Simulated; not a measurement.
# Effort and miss along a sweep of kpoints.mp_grid.grid: AlAs (F-43m, 2 atoms in the cell)

```
CELL_PARAMETERS angstrom
      0.00000     2.83790     2.83790
      2.83790     0.00000     2.83790
      2.83790     2.83790     0.00000
ATOMIC_POSITIONS crystal
  Al 0.00000 0.00000 0.00000
  As 0.75000 0.75000 0.75000
```

Level of theory: PBE0, default PAW files made with PBE (plane waves).

Base settings: basis.ecutwfc = 420 eV; kpoints.mp_grid.grid = 7 7 7; hamiltonian.xc = pbe0; hamiltonian.pseudopotentials = {kind: paw} (the program's default PAW files); scf.occupations.method = fixed.

Misses are taken against the tightest run, 8 8 8, which need not be fully converged itself. The energy is the free energy per atom.

Core times come from one kind of shared machine and are given to one figure; runs under 30 s give none.

The starting cell comes from a database of computed structures (which also holds hypothetical and non-ambient phases and stackings), without a prior relaxation at this level.

| kpoints.mp_grid.grid | energy less reference (meV/atom) | core time / reference (rough) |
|---|---|---|
| 4 4 4 | 48.65 | – |
| 5 5 5 | 13.50 | – |
| 6 6 6 | 3.84 | 0.3 |
| 7 7 7 | 0.93 | 0.5 |
| 8 8 8 | 0.00 | 1 |

Coarsest setting among those run that, with all tighter ones, holds the energy within 20 meV/atom of the reference: 5 5 5, off by 14 meV/atom; it ran in under 30 s, against roughly 100 s for the reference.

Coarsest setting among those run that, with all tighter ones, holds the energy within 2 meV/atom of the reference: 7 7 7, off by 0.93 meV/atom; its saving against the reference is no more than about a factor of 2 in time.

Keys are those of the program.
